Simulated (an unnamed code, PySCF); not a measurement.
C₈H₈. Atoms are numbered in the order given.

```xyz
16

C      0.0000     0.0000    -2.8056
C      0.0000     0.0000    -1.4492
C      0.0000     1.2405    -0.6758
C      0.0000     1.2405     0.6758
C      0.0000     0.0000     1.4492
C      0.0000     0.0000     2.8056
C      0.0000    -1.2405     0.6758
C      0.0000    -1.2405    -0.6758
H      0.0000     0.9341    -3.3725
H      0.0000    -0.9341    -3.3725
H      0.0000     2.1844    -1.2276
H      0.0000     2.1844     1.2276
H      0.0000    -0.9341     3.3725
H      0.0000     0.9341     3.3725
H      0.0000    -2.1844     1.2276
H      0.0000    -2.1844    -1.2276
```
Charge 0, spin multiplicity 1.

Coordinates come from a B3LYP-D3(BJ)/def2-SVP optimisation.

Vertical ionisation energy (IE) and electron affinity (EA) in eV. Rows of orbital energies are one-electron estimates. Where ΔSCF, EOM or ADC give a negative EA the extra electron is unbound and the value depends on the basis.

```json
[
 {"level": "−ε(HOMO), −ε(LUMO), r2SCAN/def2-TZVP (PySCF)", "IE": "5.22", "EA": "2.55"},
 {"level": "−ε(HOMO), −ε(LUMO), PBE/def2-TZVP (PySCF)", "IE": "___", "EA": "___"},
 {"level": "ΔSCF, CAM-B3LYP/def2-SVPD (unnamed code), final states of multiplicity 2 and 2", "IE": "7.60", "EA": "0.27"},
 {"level": "ΔSCF, PBE/def2-SVPD (unnamed code), final states of multiplicity 2 and 2", "IE": "7.60", "EA": "0.26"}
]
```

Complete the blanks. (The exact figures need the calculation; the answer reports its results.)


- −ε(HOMO), −ε(LUMO), PBE/def2-TZVP (PySCF), IE: 5.10
- −ε(HOMO), −ε(LUMO), PBE/def2-TZVP (PySCF), EA: 2.64

What vertical singlet–triplet gap does ΔSCF give with CAM-B3LYP/def2-SVPD (unnamed code) and with PBE/def2-SVPD (unnamed code)? (The exact figures need the calculation; the answer reports its results.)

1.83 and 1.85 eV (triplet above singlet where positive).
